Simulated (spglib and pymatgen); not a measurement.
**Ba3YRu2O9 structure problem**

A powder of Ba$_{3}$YRu$_{2}$O$_{9}$ is hexagonal.

Simulated powder pattern, Mo Kα, λ = 0.71073 Å (kinematic, ideal powder, no thermal factors, no anomalous dispersion; the 18 strongest lines at most, above 1 %, up to 2θ = 45°):

```csv
2θ (°),I/Imax (%)
11.51,25
13.68,60
13.69,100
16.06,11
17.92,21
19.41,39
21.16,15
21.16,7.8
22.62,9.1
23.83,48
25.29,14
25.29,7.2
27.59,23
28.86,14
30.92,13
35.02,8.5
36.74,9.1
36.77,20
```

Index the lines and give the lattice centring and cell parameters.

Centring P, a = b = 5.962 Å, c = 14.617 Å, α = β = 90.00°, γ = 120.00°. Lines: 11.51° (1 0 -1 3), 13.68° (1 0 -1 4), 13.69° (1 1 -2 0), 16.06° (1 0 -1 5), 17.92° (2 0 -2 3), 19.41° (2 0 -2 4), 21.16° (1 0 -1 7), 21.16° (2 0 -2 5), 22.62° (2 1 -3 3), 23.83° (2 1 -3 4)+(3 0 -3 0), 25.29° (2 0 -2 7), 25.29° (2 1 -3 5)+(3 0 -3 3), 27.59° (2 2 -4 0), 28.86° (2 1 -3 7), 30.92° (3 1 -4 4), 35.02° (3 1 -4 7)+(4 0 -4 5), 36.74° (1 1 -2 12), 36.77° (4 1 -5 0)+(3 2 -5 4). The structure behind the pattern has space group P6₃/mmc (No. 194); the lines alone need not fix it.

Coordinates from mp-18701 of the Materials Project (computed, not measured). (spglib and pymatgen; tolerance 0.01 Å.)
